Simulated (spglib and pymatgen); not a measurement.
Space group C2/c (No. 15); a = 12.933 Å, b = 10.756 Å, c = 7.011 Å, α = 90.00°, β = 113.80°, γ = 90.00°

```csv
atom,site,symmetry,x,y,z
V,8f,1,0.1352,0.2492,0.3850
S,8f,1,0.2471,0.0723,0.5443
S,8f,1,0.2732,0.3036,0.2569
S,8f,1,0.0097,0.3421,0.0332
S,8f,1,0.0299,0.1562,0.0528
```

Task: Expand the sites to the full conventional cell.

Result: 40 atoms, in fractional coordinates:

| atom | x | y | z |
|---|---|---|---|
| V | 0.1352 | 0.2492 | 0.3850 |
| V | 0.1352 | 0.7508 | 0.8850 |
| V | 0.3648 | 0.2508 | 0.6150 |
| V | 0.3648 | 0.7492 | 0.1150 |
| V | 0.6352 | 0.2508 | 0.8850 |
| V | 0.6352 | 0.7492 | 0.3850 |
| V | 0.8648 | 0.2492 | 0.1150 |
| V | 0.8648 | 0.7508 | 0.6150 |
| S | 0.2471 | 0.0723 | 0.5443 |
| S | 0.2471 | 0.9277 | 0.0443 |
| S | 0.2529 | 0.4277 | 0.4557 |
| S | 0.2529 | 0.5723 | 0.9557 |
| S | 0.7471 | 0.4277 | 0.0443 |
| S | 0.7471 | 0.5723 | 0.5443 |
| S | 0.7529 | 0.0723 | 0.9557 |
| S | 0.7529 | 0.9277 | 0.4557 |
| S | 0.2268 | 0.1964 | 0.7431 |
| S | 0.2268 | 0.8036 | 0.2431 |
| S | 0.2732 | 0.3036 | 0.2569 |
| S | 0.2732 | 0.6964 | 0.7569 |
| S | 0.7268 | 0.3036 | 0.2431 |
| S | 0.7268 | 0.6964 | 0.7431 |
| S | 0.7732 | 0.1964 | 0.7569 |
| S | 0.7732 | 0.8036 | 0.2569 |
| S | 0.0097 | 0.3421 | 0.0332 |
| S | 0.0097 | 0.6579 | 0.5332 |
| S | 0.4903 | 0.1579 | 0.9668 |
| S | 0.4903 | 0.8421 | 0.4668 |
| S | 0.5097 | 0.1579 | 0.5332 |
| S | 0.5097 | 0.8421 | 0.0332 |
| S | 0.9903 | 0.3421 | 0.4668 |
| S | 0.9903 | 0.6579 | 0.9668 |
| S | 0.0299 | 0.1562 | 0.0528 |
| S | 0.0299 | 0.8438 | 0.5528 |
| S | 0.4701 | 0.3438 | 0.9472 |
| S | 0.4701 | 0.6562 | 0.4472 |
| S | 0.5299 | 0.3438 | 0.5528 |
| S | 0.5299 | 0.6562 | 0.0528 |
| S | 0.9701 | 0.1562 | 0.4472 |
| S | 0.9701 | 0.8438 | 0.9472 |

Coordinates from mp-541155 of the Materials Project (computed, not measured). Worked out with spglib and pymatgen to 0.01 Å.
